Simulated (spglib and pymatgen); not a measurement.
**RbWCl₆ in C2/c**

Space group C2/c (No. 15); a = 11.8484 Å, b = 6.3325 Å, c = 12.1323 Å, α = γ = 90.00°, β = 101.78°

| atom | site | symmetry | x | y | z |
|---|---|---|---|---|---|
| Rb | 4e | 2 | 0.0000 | 0.0995 | 0.2500 |
| W | 4c | -1 | 0.2500 | 0.2500 | 0.0000 |
| Cl | 8f | 1 | 0.4189 | 0.1036 | 0.1023 |
| Cl | 8f | 1 | 0.2137 | 0.4066 | 0.1647 |
| Cl | 8f | 1 | 0.1485 | 0.0519 | 0.5343 |

Task: Generate every atomic position in the conventional cell.

Result: 32 atoms, in fractional coordinates:

```json
[
 {"atom": "Rb", "x": "0.0000", "y": "0.0995", "z": "0.2500"},
 {"atom": "Rb", "x": "0.0000", "y": "0.9005", "z": "0.7500"},
 {"atom": "Rb", "x": "0.5000", "y": "0.4005", "z": "0.7500"},
 {"atom": "Rb", "x": "0.5000", "y": "0.5995", "z": "0.2500"},
 {"atom": "W", "x": "0.2500", "y": "0.2500", "z": "0.0000"},
 {"atom": "W", "x": "0.2500", "y": "0.7500", "z": "0.5000"},
 {"atom": "W", "x": "0.7500", "y": "0.2500", "z": "0.5000"},
 {"atom": "W", "x": "0.7500", "y": "0.7500", "z": "0.0000"},
 {"atom": "Cl", "x": "0.0811", "y": "0.3964", "z": "0.8977"},
 {"atom": "Cl", "x": "0.0811", "y": "0.6036", "z": "0.3977"},
 {"atom": "Cl", "x": "0.4189", "y": "0.1036", "z": "0.1023"},
 {"atom": "Cl", "x": "0.4189", "y": "0.8964", "z": "0.6023"},
 {"atom": "Cl", "x": "0.5811", "y": "0.1036", "z": "0.3977"},
 {"atom": "Cl", "x": "0.5811", "y": "0.8964", "z": "0.8977"},
 {"atom": "Cl", "x": "0.9189", "y": "0.3964", "z": "0.6023"},
 {"atom": "Cl", "x": "0.9189", "y": "0.6036", "z": "0.1023"},
 {"atom": "Cl", "x": "0.2137", "y": "0.4066", "z": "0.1647"},
 {"atom": "Cl", "x": "0.2137", "y": "0.5934", "z": "0.6647"},
 {"atom": "Cl", "x": "0.2863", "y": "0.0934", "z": "0.8353"},
 {"atom": "Cl", "x": "0.2863", "y": "0.9066", "z": "0.3353"},
 {"atom": "Cl", "x": "0.7137", "y": "0.0934", "z": "0.6647"},
 {"atom": "Cl", "x": "0.7137", "y": "0.9066", "z": "0.1647"},
 {"atom": "Cl", "x": "0.7863", "y": "0.4066", "z": "0.3353"},
 {"atom": "Cl", "x": "0.7863", "y": "0.5934", "z": "0.8353"},
 {"atom": "Cl", "x": "0.1485", "y": "0.0519", "z": "0.5343"},
 {"atom": "Cl", "x": "0.1485", "y": "0.9481", "z": "0.0343"},
 {"atom": "Cl", "x": "0.3515", "y": "0.4481", "z": "0.4657"},
 {"atom": "Cl", "x": "0.3515", "y": "0.5519", "z": "0.9657"},
 {"atom": "Cl", "x": "0.6485", "y": "0.4481", "z": "0.0343"},
 {"atom": "Cl", "x": "0.6485", "y": "0.5519", "z": "0.5343"},
 {"atom": "Cl", "x": "0.8515", "y": "0.0519", "z": "0.9657"},
 {"atom": "Cl", "x": "0.8515", "y": "0.9481", "z": "0.4657"}
]
```

Coordinates from mp-1209078 of the Materials Project (computed, not measured). By spglib and pymatgen, symprec 0.01 Å.
